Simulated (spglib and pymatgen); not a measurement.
## Zr(Ni$_{2}$As)$_{2}$ in P4₂/mnm

Space group P4₂/mnm (No. 136); a = b = 7.028 Å, c = 3.726 Å, α = β = γ = 90.00°

```csv
atom,site,symmetry,x,y,z
Zr,2b,m.mm,0.0000,0.0000,0.5000
Ni,8i,m..,0.0904,0.3450,0.0000
As,4g,m.2m,0.2830,0.2830,0.5000
```

Question: What layers does a cut along (110) meet, and what is the surface unit cell?

Answer: Surface mesh 3.726 Å × 9.939 Å, angle 90.0°, area 37.03 Å². The stacking repeats (up to a lateral shift) every 4.969 Å. Layers (atoms within 0.1 Å grouped), per mesh:

```json
[
 {"layer": "1", "height (Å)": "0.00", "atoms": "As2 Zr2", "gap to next (Å)": "1.27"},
 {"layer": "2", "height (Å)": "1.27", "atoms": "Ni2", "gap to next (Å)": "0.90"},
 {"layer": "3", "height (Å)": "2.16", "atoms": "As Ni2", "gap to next (Å)": "0.65"},
 {"layer": "4", "height (Å)": "2.81", "atoms": "Ni2 As", "gap to next (Å)": "0.90"},
 {"layer": "5", "height (Å)": "3.70", "atoms": "Ni2", "gap to next (Å)": "1.27"}
]
```

The structure is the DFT-relaxed one (GGA, GGA+U or r2SCAN) of Materials Project entry mp-1104853. Worked out with spglib and pymatgen to 0.01 Å.
